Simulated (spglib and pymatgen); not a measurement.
# Lu$_{3}$In structure problem

```cif
data_In2Lu6
_chemical_formula_sum 'Lu6 In2'
_space_group_name_H-M_alt 'P63/mmc'
_space_group_IT_number 194
_space_group_name_Hall '-P 6c 2c'
_cell_length_a 6.68227
_cell_length_b 6.68227
_cell_length_c 5.48166
_cell_angle_alpha 90.000
_cell_angle_beta 90.000
_cell_angle_gamma 120.000
loop_
_atom_site_label
_atom_site_type_symbol
_atom_site_symmetry_multiplicity
_atom_site_Wyckoff_symbol
_atom_site_fract_x
_atom_site_fract_y
_atom_site_fract_z
_atom_site_occupancy
Lu1 Lu 6 h 0.16937 0.33875 0.25000 1
In1 In 2 d 0.66667 0.33333 0.25000 1
```

**Question.** Which lines does a powder of this crystal give with Cu Kα radiation (λ = 1.54184 Å)?

**Answer.** Simulated powder pattern, Cu Kα, λ = 1.54184 Å (kinematic, ideal powder, no thermal factors, no anomalous dispersion; the 30 strongest lines at most, above 1 %, up to 2θ = 90°):

| 2θ (°) | I/Imax (%) | hkl |
|---|---|---|
| 22.34 | 3.0 | (1 0 -1 1) |
| 26.68 | 1.1 | (1 1 -2 0) |
| 30.90 | 23 | (2 0 -2 0) |
| 32.67 | 27 | (0002) |
| 35.07 | 100 | (2 0 -2 1) |
| 45.59 | 16 | (2 0 -2 2) |
| 54.96 | 19 | (2 2 -4 0) |
| 59.87 | 22 | (2 0 -2 3) |
| 64.40 | 2.9 | (4 0 -4 0) |
| 65.43 | 22 | (2 2 -4 2) |
| 66.89 | 16 | (4 0 -4 1) |
| 68.46 | 3.2 | (0004) |
| 74.10 | 3.9 | (4 0 -4 2) |
| 76.99 | 3.5 | (2 0 -2 4) |
| 85.64 | 8.1 | (4 0 -4 3) |
| 89.64 | 2.5 | (4 2 -6 0) |

Structure: Materials Project mp-1185478, relaxed with DFT. Worked out with spglib and pymatgen to 0.01 Å.
